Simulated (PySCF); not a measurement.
Isomers of C5H8. Isolated molecules, 0 K electronic values unless said otherwise. One relaxed conformer stands for each flexible species; it need not be the lowest. Strings in code marks are SMILES.

Level of theory: PBE-D3(BJ)/def2-TZVP // B3LYP-D3(BJ)/def2-TZVP (PySCF). 

A: `C=C/C=C\C` (C–C–C–C torsion 180°)
B: `C1CC12CC2`
C: `CCC1=CC1` (C–C–C–C torsion 0°)
D: `C[C@]12C[C@H]1C2`

### Question
A design calls for the highest HOMO–LUMO gap in this set. Which member fits?

### Answer
B (7.58 eV); next is D (6.26 eV).
